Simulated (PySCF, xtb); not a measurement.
SiH2I2, SMILES I[SiH2]I.

GFN2-xTB in xtb 6.7.1 at its own geometry gives an orbital gap of 5.09 eV and a dipole moment of 5.03 D.

Coordinates come from a B3LYP-D3(BJ)/def2-SVP optimisation. The isomer is the one that the SMILES or the coordinates give; other isomers of the formula were not compared. The def2 effective core potentials stand for the cores of I; spin–orbit coupling is left out.

Task: What does PySCF with PBE/def2-TZVPD give? (The exact figures need the calculation; the answer reports its results.)

Result: gap 4.22 eV (levels -6.66 and -2.44 eV), dipole 0.74 D.
